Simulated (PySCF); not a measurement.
SMILES CC/C=C\O[SiH3], GFN2-xTB optimised geometry.

```
16

C      1.60    -2.62    -1.60
C      1.07    -1.97    -0.32
C      1.65    -0.60    -0.13
C      0.93     0.51     0.00
O     -0.42     0.51     0.00
Si    -1.52     1.70     0.00
H      2.68    -2.70    -1.57
H      1.32    -2.02    -2.47
H      1.18    -3.62    -1.72
H      1.34    -2.59     0.53
H     -0.01    -1.89    -0.36
H      2.73    -0.52    -0.12
H      1.41     1.48     0.12
H     -1.42     2.50    -1.23
H     -2.73     0.90     0.08
H     -1.32     2.59     1.15
```

Density from CAM-B3LYP/def2-TZVP in PySCF 2.14.0 at that geometry.

Minimum of the electron density along straight lines between bonded atoms, close to the bond critical point (lines longer than 1.1 times the sum of covalent radii, or with two minima, are not listed):

| bond | length / Å | ρ at the minimum / e bohr⁻³ | ∇²ρ there / e bohr⁻⁵ | position (fraction from the first atom) |
|---|---|---|---|---|
| C1–C2 | 1.528 | 0.245 | -0.61 | 0.50 |
| C2–C3 | 1.496 | 0.262 | -0.70 | 0.49 |
| C3–C4 | 1.326 | 0.361 | -1.13 | 0.48 |
| C4–O5 | 1.351 | 0.289 | -0.42 | 0.34 |
| O5–Si6 | 1.623 | 0.141 | 0.93 | 0.59 |
| C1–H7 | 1.088 | 0.280 | -0.97 | 0.64 |
| C1–H8 | 1.088 | 0.281 | -0.97 | 0.64 |
| C1–H9 | 1.088 | 0.280 | -0.97 | 0.64 |
| C2–H10 | 1.094 | 0.278 | -0.95 | 0.64 |
| C2–H11 | 1.090 | 0.283 | -0.99 | 0.64 |
| C3–H12 | 1.080 | 0.286 | -1.02 | 0.64 |
| C4–H13 | 1.084 | 0.290 | -1.06 | 0.65 |
| Si6–H14 | 1.465 | 0.127 | 0.16 | 0.49 |
| Si6–H15 | 1.453 | 0.130 | 0.18 | 0.49 |
| Si6–H16 | 1.466 | 0.127 | 0.16 | 0.49 |
